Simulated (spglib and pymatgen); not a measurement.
HoIn in Pm-3m

Space group Pm-3m (No. 221); a = b = c = 3.728 Å, α = β = γ = 90.00°

| atom | site | symmetry | x | y | z |
|---|---|---|---|---|---|
| Ho | 1a | m-3m | 0.0000 | 0.0000 | 0.0000 |
| In | 1b | m-3m | 0.5000 | 0.5000 | 0.5000 |

In a 2×2×2 supercell of the conventional cell, repeated periodically, the In atom at (0.5000, 0.5000, 0.5000) of the first cell is removed; no atom relaxes.

**Question.** Give the symmetry of the changed crystal and its independent sites.

**Answer.** Cubic, point group m-3m (order 48, from 48), Pearson symbol cP15. (No energy is implied.) Sites in one of the equivalent settings:

Space group Pm-3m (No. 221); a = b = c = 7.456 Å, α = β = γ = 90.00°

| atom | site | symmetry | x | y | z |
|---|---|---|---|---|---|
| Ho | 8g | .3m | 0.2500 | 0.2500 | 0.2500 |
| In | 3d | 4/mm.m | 0.0000 | 0.0000 | 0.5000 |
| In | 3c | 4/mm.m | 0.0000 | 0.5000 | 0.5000 |
| In | 1b | m-3m | 0.5000 | 0.5000 | 0.5000 |

Coordinates from mp-30728 of the Materials Project (computed, not measured). Worked out with spglib and pymatgen to 0.01 Å.
